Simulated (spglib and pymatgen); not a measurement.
Film: YSiOs2C, Cmcm (No. 63), a = 3.8798 Å, b = 11.1254 Å, c = 7.1541 Å, α = β = γ = 90.00°.

Substrate: AlN, P6₃mc (No. 186), a = b = 3.1286 Å, c = 5.0170 Å, α = β = 90.00°, γ = 120.00°; face (100).

Problem. Find a small coincidence cell for low-index faces of YSiOs2C on AlN (100), and its misfit.

Solution. Several could match; the one computed here: lattice matching after Zur and McGill, cells up to 250 Å², about 3 % in length and 1 % in angle, strain as put on the film; geometry alone, chemistry at the interface ignored.

```json
[
 {"film face": "(100)", "film meshes": "none", "substrate meshes": "–", "area (Å²)": "–", "side 1 (Å)": "–", "side 2 (Å)": "–", "angle (°)": "–", "strain 1 (%)": "–", "strain 2 (%)": "–"},
 {"film face": "(010)", "film meshes": "none", "substrate meshes": "–", "area (Å²)": "–", "side 1 (Å)": "–", "side 2 (Å)": "–", "angle (°)": "–", "strain 1 (%)": "–", "strain 2 (%)": "–"},
 {"film face": "(001)", "film meshes": "5", "substrate meshes": "7", "area (Å²)": "109.9", "side 1 (Å)": "5.91", "side 2 (Å)": "18.58", "angle (°)": "89.3", "strain 1 (%)": "+0.4", "strain 2 (%)": "+1.4"},
 {"film face": "(110)", "film meshes": "none", "substrate meshes": "–", "area (Å²)": "–", "side 1 (Å)": "–", "side 2 (Å)": "–", "angle (°)": "–", "strain 1 (%)": "–", "strain 2 (%)": "–"}
]
```

AlN: Structure: Materials Project mp-661, relaxed with DFT.

The structure is the DFT-relaxed one (GGA, GGA+U or r2SCAN) of Materials Project entry mp-1205527. By spglib and pymatgen, symprec 0.01 Å.
